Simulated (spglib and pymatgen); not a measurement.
AlPO₄: trigonal, a = 4.9422 Å, b = 4.9422 Å, c = 10.9555 Å, α = 90.00°, β = 90.00°, γ = 120.00°.

Compute d for (113) and (101) and their interplanar angle.

d(113) = 2.047 Å, d(101) = 3.987 Å, angle between normals 29.3°; both lie in the zone [1 2 -1].

Compute d for (-1 1 3) and (0 2 -1) and their interplanar angle.

d(-1 1 3) = 2.778 Å, d(0 2 -1) = 2.100 Å, angle between normals 80.1°; both lie in the zone [-7 -1 -2].

Give the spacings of the planes (212) and (201) and the angle between them.

d(212) = 1.551 Å, d(201) = 2.100 Å, angle between normals 19.3°; both lie in the zone [1 2 -2].

Coordinates from mp-5331 of the Materials Project (computed, not measured). By spglib and pymatgen, symprec 0.01 Å.
